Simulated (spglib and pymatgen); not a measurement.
Space group C2/m (No. 12); a = 14.543 Å, b = 3.718 Å, c = 14.012 Å, α = γ = 90.00°, β = 114.68°

```tsv
atom	site	symmetry	x	y	z
Zr	2a	2/m	0.0000	0.0000	0.0000
Zr	4i	m	0.1547	0.0000	0.3814
Tl	4i	m	0.1733	0.0000	0.8016
Cu	4i	m	0.0409	0.5000	0.1961
S	4i	m	0.1389	0.0000	0.1910
S	4i	m	0.2084	0.0000	0.5815
S	4i	m	0.0227	0.5000	0.3510
S	4i	m	0.3974	0.0000	0.0420
```

Problem. List the strongest reflections for Cu Kα radiation (λ = 1.54184 Å).

Solution. Simulated powder pattern, Cu Kα, λ = 1.54184 Å (kinematic, ideal powder, no thermal factors, no anomalous dispersion; the 30 strongest lines at most, above 1 %, up to 2θ = 90°):

```json
[
 {"2θ (°)": "6.94", "I/Imax (%)": "38", "hkl": "(001)"},
 {"2θ (°)": "13.91", "I/Imax (%)": "54", "hkl": "(002)"},
 {"2θ (°)": "14.75", "I/Imax (%)": "14", "hkl": "(-2 0 2)"},
 {"2θ (°)": "17.52", "I/Imax (%)": "19", "hkl": "(201)"},
 {"2θ (°)": "19.58", "I/Imax (%)": "49", "hkl": "(-2 0 3)"},
 {"2θ (°)": "23.10", "I/Imax (%)": "42", "hkl": "(202)"},
 {"2θ (°)": "24.64", "I/Imax (%)": "34", "hkl": "(-4 0 2)"},
 {"2θ (°)": "24.86", "I/Imax (%)": "33", "hkl": "(-4 0 1)"},
 {"2θ (°)": "25.07", "I/Imax (%)": "17", "hkl": "(-1 1 1)"},
 {"2θ (°)": "26.62", "I/Imax (%)": "20", "hkl": "(111)"},
 {"2θ (°)": "27.17", "I/Imax (%)": "18", "hkl": "(-1 1 2)"},
 {"2θ (°)": "29.75", "I/Imax (%)": "17", "hkl": "(-4 0 4)"},
 {"2θ (°)": "29.99", "I/Imax (%)": "16", "hkl": "(112)"},
 {"2θ (°)": "30.67", "I/Imax (%)": "15", "hkl": "(401)"},
 {"2θ (°)": "30.82", "I/Imax (%)": "50", "hkl": "(-3 1 2)"},
 {"2θ (°)": "31.49", "I/Imax (%)": "100", "hkl": "(310)"},
 {"2θ (°)": "32.87", "I/Imax (%)": "47", "hkl": "(-3 1 3)"},
 {"2θ (°)": "35.25", "I/Imax (%)": "59", "hkl": "(005)"},
 {"2θ (°)": "35.56", "I/Imax (%)": "25", "hkl": "(-1 1 4)"},
 {"2θ (°)": "38.00", "I/Imax (%)": "36", "hkl": "(312)"},
 {"2θ (°)": "39.98", "I/Imax (%)": "22", "hkl": "(114)+(-5 1 3)"},
 {"2θ (°)": "40.72", "I/Imax (%)": "29", "hkl": "(-3 1 5)"},
 {"2θ (°)": "40.98", "I/Imax (%)": "21", "hkl": "(600)"},
 {"2θ (°)": "41.53", "I/Imax (%)": "19", "hkl": "(-6 0 5)"},
 {"2θ (°)": "41.94", "I/Imax (%)": "14", "hkl": "(510)"},
 {"2θ (°)": "44.92", "I/Imax (%)": "20", "hkl": "(-5 1 5)"},
 {"2θ (°)": "49.00", "I/Imax (%)": "31", "hkl": "(020)"},
 {"2θ (°)": "51.88", "I/Imax (%)": "15", "hkl": "(-3 1 7)"},
 {"2θ (°)": "54.48", "I/Imax (%)": "21", "hkl": "(315)"},
 {"2θ (°)": "61.79", "I/Imax (%)": "27", "hkl": "(025)+(-8 0 8)"}
]
```

Structure: Materials Project mp-1207410, relaxed with DFT. Worked out with spglib and pymatgen to 0.01 Å.
